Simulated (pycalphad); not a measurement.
All values are pycalphad results on the COST 507 light-alloy database (1999) (1 atm), not direct measurements. The data set is of 1999 and partly superseded.

## Zn-93.44Sn (wt.%): equilibrium cooling sequence

| T (°C) | phases above | phases below |
|---|---|---|
| 203.4 | liquid | bct (Sn) + liquid |
| 198.5 | bct (Sn) + liquid | bct (Sn) + hcp (Zn) |

Changes were sought between steps of 20 K, so a narrower field can be missed.
